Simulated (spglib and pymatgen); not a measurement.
Space group Pnma (No. 62); a = 6.8681 Å, b = 4.4218 Å, c = 7.6934 Å, α = β = γ = 90.00°

```tsv
atom	site	symmetry	x	y	z
Ho	4c	.m.	0.0317	0.2500	0.6803
Al	4c	.m.	0.1443	0.2500	0.0626
Pd	4c	.m.	0.2728	0.2500	0.3822
```

### Question
How many optical modes are there at Γ, of which symmetry, and which show in IR and Raman spectra?

### Answer
Point group mmm, 12 atoms in the primitive cell, 36 modes. Γ = 6Ag + 3B1g + 6B2g + 3B3g + 3Au + 6B1u + 3B2u + 6B3u. Acoustic: B1u + B2u + B3u. IR active: 5B1u + 2B2u + 5B3u. Raman active: 6Ag + 3B1g + 6B2g + 3B3g. Silent: 3Au. (Labels as in phonopy's character tables, standard setting.)

### Question
Which tensor components does the point group allow?

### Answer
- Point group: mmm
- Centre of inversion: yes
- Chiral (Sohncke) group: no
- Spontaneous polarisation: forbidden
- Dielectric tensor: 3 independent; non-zero ε11, ε22, ε33
- Piezoelectric tensor: all zero
- Elastic tensor: 9 independent; non-zero C11, C12, C13, C22, C23, C33, C44, C55, C66

(Cartesian frame: a along x, b in the xy plane; Voigt indices.)

Coordinates from mp-1102737 of the Materials Project (computed, not measured). By spglib and pymatgen, symprec 0.01 Å.
